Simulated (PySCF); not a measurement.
PySCF job for Si(Me)(SiH3) (CH₆Si₂), SMILES C[Si][SiH3] (connectivity only; charge and spin as stated), neutral, multiplicity 1, ωB97X/def2-TZVPD. Coordinates come from a ωB97X-D3(BJ)/def2-SVP optimisation.

```python
import numpy as np
from pyscf import gto, scf, dft, lo
from pyscf.data import radii
from pyscf.prop.polarizability import rks as pol

mol = gto.M(
    atom='''
    Si    1.06696717    0.23005010    0.26785158
    C     0.05898260    1.83762279    0.06332765
    H    -0.98748598    1.80002574    0.40989117
    H     0.01224678    1.99813810   -1.03416433
    H     0.55989947    2.71637481    0.49791201
    Si   -0.79543581   -1.17080616   -0.22430658
    H    -0.46905978   -2.59525567   -0.53585222
    H    -1.62721734   -0.61883148   -1.34219612
    H    -1.64371790   -1.15560348    1.01481343
    ''',
    basis='def2-TZVPD',
    charge=0,
    spin=0,
    max_memory=1600,
    verbose=4,
)
mf = dft.RKS(mol, xc='wb97x').density_fit(auxbasis='def2-universal-jkfit')
mf.grids.level = 3
mf.conv_tol = 1e-10
mf.max_cycle = 100
mf.kernel()
mf.analyze()

# [left out here: the lines that compute and print the populations, bond orders and multipoles]
```

It prints:

```
PySCF version 2.14.0

[INPUT] verbose = 4
[INPUT] num. atoms = 9
[INPUT] num. electrons = 40
[INPUT] charge = 0
[INPUT] spin (= nelec alpha-beta = 2S) = 0
[INPUT] symmetry False subgroup None
[INPUT] Mole.unit = angstrom
[INPUT] Symbol           X                Y                Z      unit          X                Y                Z       unit  Magmom
[INPUT]  1 Si     1.066967170000   0.230050100000   0.267851580000 AA    2.016275735202   0.434731683929   0.506166128232 Bohr   0.0
[INPUT]  2 C      0.058982600000   1.837622790000   0.063327650000 AA    0.111460960115   3.472603793359   0.119671914612 Bohr   0.0
[INPUT]  3 H     -0.987485980000   1.800025740000   0.409891170000 AA   -1.866078054048   3.401555665768   0.774582052178 Bohr   0.0
[INPUT]  4 H      0.012246780000   1.998138100000  -1.034164330000 AA    0.023143060108   3.775933768059  -1.954287351494 Bohr   0.0
[INPUT]  5 H      0.559899470000   2.716374810000   0.497912010000 AA    1.058056655589   5.133204442567   0.940917333032 Bohr   0.0
[INPUT]  6 Si    -0.795435810000  -1.170806160000  -0.224306580000 AA   -1.503155830572  -2.212502987354  -0.423878004138 Bohr   0.0
[INPUT]  7 H     -0.469059780000  -2.595255670000  -0.535852220000 AA   -0.886394520249  -4.904322439525  -1.012613939040 Bohr   0.0
[INPUT]  8 H     -1.627217340000  -0.618831480000  -1.342196120000 AA   -3.074995117743  -1.169422014459  -2.536383072254 Bohr   0.0
[INPUT]  9 H     -1.643717900000  -1.155603480000   1.014813430000 AA   -3.106176657045  -2.183774085794   1.917719450230 Bohr   0.0

nuclear repulsion = 131.85351190642
number of shells = 73
number of NR pGTOs = 256
number of NR cGTOs = 177
basis = def2-TZVPD
ecp = {}


[settings echo left out]
init E= -620.392370823634
  HOMO = -0.206228870287489  LUMO = -0.102568935163937  gap/eV = 2.82073
cycle= 1 E= -620.621324405774  delta_E= -0.229  |g|= 0.242  |ddm|= 2.25
  HOMO = -0.315587293228901  LUMO = -0.0443990821976961  gap/eV = 7.37941
cycle= 2 E= -620.635981380376  delta_E= -0.0147  |g|= 0.141  |ddm|= 0.657
  HOMO = -0.306888768127308  LUMO = -0.0321177348961399  gap/eV = 7.47690
cycle= 3 E= -620.640761827916  delta_E= -0.00478  |g|= 0.0321  |ddm|= 0.129
  HOMO = -0.304267975289427  LUMO = -0.027210181693416  gap/eV = 7.53913
cycle= 4 E= -620.641264662445  delta_E= -0.000503  |g|= 0.00932  |ddm|= 0.0965
  HOMO = -0.305875568677564  LUMO = -0.0285328653755244  gap/eV = 7.54688
cycle= 5 E= -620.641306358476  delta_E= -4.17e-05  |g|= 0.00228  |ddm|= 0.0262
  HOMO = -0.305850972041885  LUMO = -0.0285093687235474  gap/eV = 7.54685
cycle= 6 E= -620.641312169968  delta_E= -5.81e-06  |g|= 0.000543  |ddm|= 0.0127
  HOMO = -0.305800822148537  LUMO = -0.0284584119560733  gap/eV = 7.54687
cycle= 7 E= -620.641312612041  delta_E= -4.42e-07  |g|= 0.000126  |ddm|= 0.00444
  HOMO = -0.305812117836524  LUMO = -0.0284714490161377  gap/eV = 7.54682
cycle= 8 E= -620.641312633999  delta_E= -2.2e-08  |g|= 2.97e-05  |ddm|= 0.00124
  HOMO = -0.305811555759451  LUMO = -0.0284723848965847  gap/eV = 7.54678
cycle= 9 E= -620.641312634981  delta_E= -9.82e-10  |g|= 8.32e-06  |ddm|= 0.000273
  HOMO = -0.305811225576068  LUMO = -0.0284726117853609  gap/eV = 7.54677
cycle= 10 E= -620.641312635059  delta_E= -7.78e-11  |g|= 2.13e-06  |ddm|= 7.29e-05
  HOMO = -0.305811303511312  LUMO = -0.0284728373942755  gap/eV = 7.54676
Extra cycle  E= -620.641312635065  delta_E= -6.37e-12  |g|= 1e-06  |ddm|= 9.86e-06
converged SCF energy = -620.641312635065
**** SCF Summaries ****
Total Energy =                        -620.641312635064992
Nuclear Repulsion Energy =             131.853511906419641
One-electron Energy =                -1119.697882573369725
Two-electron Energy =                  367.203058031885121
Two-electron Coulomb Energy =          416.610201037759111
DFT Exchange-Correlation Energy =      -49.407143005873998
HOMO-LUMO gap [eV] =                     7.546764059705380
**** MO energy ****
MO #1   energy= -66.1311904535613  occ= 2
MO #2   energy= -66.0979672484342  occ= 2
MO #3   energy= -10.2535319409768  occ= 2
MO #4   energy= -5.38832036145826  occ= 2
MO #5   energy= -5.36201668870826  occ= 2
MO #6   energy= -3.75047519496428  occ= 2
MO #7   energy= -3.74098237861015  occ= 2
MO #8   energy= -3.73779189728674  occ= 2
MO #9   energy= -3.71736778817354  occ= 2
MO #10  energy= -3.71713978798997  occ= 2
MO #11  energy= -3.71637553130802  occ= 2
MO #12  energy= -0.834782148958308 occ= 2
MO #13  energy= -0.666478148365186 occ= 2
MO #14  energy= -0.560153366562702 occ= 2
MO #15  energy= -0.522560872551585 occ= 2
MO #16  energy= -0.517554871618315 occ= 2
MO #17  energy= -0.447188010419399 occ= 2
MO #18  energy= -0.446082113429931 occ= 2
MO #19  energy= -0.385480522400954 occ= 2
MO #20  energy= -0.305811303511312 occ= 2
MO #21  energy= -0.0284728373942755 occ= 0
MO #22  energy= 0.0623977281894164 occ= 0
MO #23  energy= 0.0700586893972908 occ= 0
MO #24  energy= 0.0816440450333511 occ= 0
MO #25  energy= 0.102368967364379  occ= 0
[...]
pop of  0 Si 4py          0.00639
pop of  0 Si 4pz          0.00135
pop of  0 Si 5px          0.00030
pop of  0 Si 5py          0.00063
pop of  0 Si 5pz          0.00009
pop of  0 Si 6px          0.00008
pop of  0 Si 6py          0.00006
pop of  0 Si 6pz          0.00001
pop of  0 Si 3dxy         0.01339
pop of  0 Si 3dyz         0.00175
pop of  0 Si 3dz^2        0.00943
pop of  0 Si 3dxz         0.00374
pop of  0 Si 3dx2-y2      0.00162
pop of  0 Si 4dxy         0.00065
pop of  0 Si 4dyz         0.00075
pop of  0 Si 4dz^2        0.00020
pop of  0 Si 4dxz         0.00021
pop of  0 Si 4dx2-y2      0.00094
pop of  0 Si 5dxy         0.00048
pop of  0 Si 5dyz         0.00008
pop of  0 Si 5dz^2        0.00010
pop of  0 Si 5dxz         0.00007
pop of  0 Si 5dx2-y2      0.00031
pop of  0 Si 4f-3         0.00019
pop of  0 Si 4f-2         0.00004
pop of  0 Si 4f-1         0.00007
pop of  0 Si 4f+0         0.00008
pop of  0 Si 4f+1         0.00019
pop of  0 Si 4f+2         0.00005
pop of  0 Si 4f+3         0.00048
pop of  1 C 1s            1.99991
pop of  1 C 2s            1.07454
pop of  1 C 3s            0.00161
pop of  1 C 4s            0.00311
pop of  1 C 5s            0.00064
pop of  1 C 6s            0.00032
pop of  1 C 2px           1.15248
pop of  1 C 2py           1.20312
pop of  1 C 2pz           1.12333
pop of  1 C 3px           0.00057
pop of  1 C 3py           0.00152
pop of  1 C 3pz           0.00038
pop of  1 C 4px           0.00085
pop of  1 C 4py           0.00040
pop of  1 C 4pz           0.00004
pop of  1 C 3dxy          0.00125
pop of  1 C 3dyz          0.00027
pop of  1 C 3dz^2         0.00135
pop of  1 C 3dxz          0.00034
pop of  1 C 3dx2-y2       0.00079
pop of  1 C 4dxy          0.00036
pop of  1 C 4dyz          0.00035
pop of  1 C 4dz^2         0.00036
pop of  1 C 4dxz          0.00014
pop of  1 C 4dx2-y2       0.00049
pop of  1 C 5dxy          0.00058
pop of  1 C 5dyz          0.00007
pop of  1 C 5dz^2         0.00029
pop of  1 C 5dxz          0.00016
pop of  1 C 5dx2-y2       0.00009
pop of  1 C 4f-3          0.00002
pop of  1 C 4f-2          0.00008
pop of  1 C 4f-1          0.00013
pop of  1 C 4f+0          0.00087
pop of  1 C 4f+1          0.00002
pop of  1 C 4f+2          0.00006
pop of  1 C 4f+3          0.00085
pop of  2 H 1s            0.87184
pop of  2 H 2s            0.00321
pop of  2 H 3s            0.00207
pop of  2 H 2px           0.00087
pop of  2 H 2py           0.00036
pop of  2 H 2pz           0.00014
pop of  2 H 3px           0.00016
pop of  2 H 3py           0.00073
pop of  2 H 3pz           0.00022
pop of  3 H 1s            0.86028
pop of  3 H 2s            0.00303
pop of  3 H 3s            0.00192
pop of  3 H 2px           0.00006
pop of  3 H 2py           0.00042
pop of  3 H 2pz           0.00084
pop of  3 H 3px           0.00035
pop of  3 H 3py           0.00052
pop of  3 H 3pz           0.00018
pop of  4 H 1s            0.86905
pop of  4 H 2s            0.00308
pop of  4 H 3s            0.00200
pop of  4 H 2px           0.00016
pop of  4 H 2py           0.00069
pop of  4 H 2pz           0.00017
pop of  4 H 3px           0.00048
pop of  4 H 3py           0.00015
pop of  4 H 3pz           0.00021
pop of  5 Si 1s           1.99999
pop of  5 Si 2s           1.99969
pop of  5 Si 3s           1.11668
pop of  5 Si 4s           0.00315
pop of  5 Si 5s           0.00086
pop of  5 Si 6s           0.00032
pop of  5 Si 2px          1.99986
pop of  5 Si 2py          1.99986
pop of  5 Si 2pz          1.99985
pop of  5 Si 3px          0.90412
pop of  5 Si 3py          0.86930
pop of  5 Si 3pz          0.84750
pop of  5 Si 4px          0.00544
pop of  5 Si 4py          0.00454
pop of  5 Si 4pz          0.00517
pop of  5 Si 5px          0.00044
pop of  5 Si 5py          0.00053
pop of  5 Si 5pz          0.00042
pop of  5 Si 6px          0.00003
pop of  5 Si 6py          0.00004
pop of  5 Si 6pz          0.00005
pop of  5 Si 3dxy         0.00788
pop of  5 Si 3dyz         0.00343
pop of  5 Si 3dz^2        0.00580
pop of  5 Si 3dxz         0.00655
pop of  5 Si 3dx2-y2      0.00496
pop of  5 Si 4dxy         0.00047
pop of  5 Si 4dyz         0.00048
pop of  5 Si 4dz^2        0.00087
pop of  5 Si 4dxz         0.00190
pop of  5 Si 4dx2-y2      0.00233
pop of  5 Si 5dxy         0.00012
pop of  5 Si 5dyz         0.00014
pop of  5 Si 5dz^2        0.00019
pop of  5 Si 5dxz         0.00041
pop of  5 Si 5dx2-y2      0.00032
pop of  5 Si 4f-3         0.00076
pop of  5 Si 4f-2         0.00039
pop of  5 Si 4f-1         0.00013
pop of  5 Si 4f+0         0.00004
pop of  5 Si 4f+1         0.00095
pop of  5 Si 4f+2         0.00017
pop of  5 Si 4f+3         0.00025
pop of  6 H 1s            1.08156
pop of  6 H 2s            0.00226
pop of  6 H 3s            0.00043
pop of  6 H 2px           0.00048
pop of  6 H 2py           0.00299
pop of  6 H 2pz           0.00059
pop of  6 H 3px           0.00089
pop of  6 H 3py           0.00058
pop of  6 H 3pz           0.00077
pop of  7 H 1s            1.08275
pop of  7 H 2s            0.00215
pop of  7 H 3s            0.00057
pop of  7 H 2px           0.00135
pop of  7 H 2py           0.00064
pop of  7 H 2pz           0.00198
pop of  7 H 3px           0.00050
pop of  7 H 3py           0.00088
pop of  7 H 3pz           0.00049
pop of  8 H 1s            1.07724
pop of  8 H 2s            0.00212
pop of  8 H 3s            0.00051
pop of  8 H 2px           0.00146
pop of  8 H 2py           0.00037
pop of  8 H 2pz           0.00206
pop of  8 H 3px           0.00049
pop of  8 H 3py           0.00076
pop of  8 H 3pz           0.00070
 [note: PySCF takes these on meta-Lowdin orbitals]
 ** Mulliken atomic charges  **
charge of    0Si =      0.25890
charge of    1C =     -0.57174
charge of    2H =      0.12040
charge of    3H =      0.13241
charge of    4H =      0.12401
charge of    5Si =      0.20361
charge of    6H =     -0.09055
charge of    7H =     -0.09131
charge of    8H =     -0.08572
Dipole moment(X, Y, Z, Debye): -0.34210,  1.03632, -0.20178
Mulliken charges [ 0.0979 -0.8339  0.262   0.2367  0.2915  0.239  -0.1358 -0.0815 -0.076 ] spin [0. 0. 0. 0. 0. 0. 0. 0. 0.]
lowdin charges [ 5.005e-01 -4.748e-01  8.900e-03  2.140e-02  4.000e-04  3.244e-01
 -1.406e-01 -1.191e-01 -1.210e-01] spin [0. 0. 0. 0. 0. 0. 0. 0. 0.]
meta_lowdin charges [ 0.2589 -0.5717  0.1204  0.1324  0.124   0.2036 -0.0906 -0.0913 -0.0857] spin [0. 0. 0. 0. 0. 0. 0. 0. 0.]
IAO charges [ 0.309  -0.7053  0.1479  0.1595  0.1527  0.2877 -0.1175 -0.12   -0.1139] spin [0. 0. 0. 0. 0. 0. 0. 0. 0.]
bond order Si1-C2: Mayer 0.962, Wiberg (Lowdin) 1.488
bond order Si1-H3: Mayer 0.054, Wiberg (Lowdin) 0.157
bond order C2-H3: Mayer 0.932, Wiberg (Lowdin) 0.955
bond order Si1-H4: Mayer 0.066, Wiberg (Lowdin) 0.186
bond order C2-H4: Mayer 0.953, Wiberg (Lowdin) 0.937
bond order H3-H4: Mayer 0.037, Wiberg (Lowdin) 0.128
bond order Si1-H5: Mayer -0.001, Wiberg (Lowdin) 0.171
bond order C2-H5: Mayer 0.929, Wiberg (Lowdin) 0.980
bond order H3-H5: Mayer 0.006, Wiberg (Lowdin) 0.128
bond order H4-H5: Mayer 0.013, Wiberg (Lowdin) 0.129
bond order Si1-Si6: Mayer 0.951, Wiberg (Lowdin) 1.180
bond order C2-Si6: Mayer 0.023, Wiberg (Lowdin) 0.313
bond order Si1-H7: Mayer 0.014, Wiberg (Lowdin) 0.127
bond order Si6-H7: Mayer 0.982, Wiberg (Lowdin) 0.990
bond order Si1-H8: Mayer 0.012, Wiberg (Lowdin) 0.135
bond order Si6-H8: Mayer 0.932, Wiberg (Lowdin) 0.954
bond order H7-H8: Mayer 0.014, Wiberg (Lowdin) 0.124
bond order Si1-H9: Mayer 0.013, Wiberg (Lowdin) 0.149
bond order Si6-H9: Mayer 0.942, Wiberg (Lowdin) 0.956
bond order H7-H9: Mayer 0.013, Wiberg (Lowdin) 0.124
bond order H8-H9: Mayer 0.005, Wiberg (Lowdin) 0.118
dipole / D [-0.3421  1.0363 -0.2018] traceless quadrupole (Buckingham) / D A [[-5.3544 -0.3928 -2.4652]
 [-0.3928  1.1053 -0.3795]
 [-2.4652 -0.3795  4.2491]]
ESP charges [-0.2121  0.1398 -0.0374  0.0293 -0.0096  0.5523 -0.1682 -0.1645 -0.1296]
Isotropic polarizability 79.8818928378
Polarizability anisotropy 19.9895857847
```

Self-consistency was reached.

Cost: about 90 core-seconds (a rough figure).
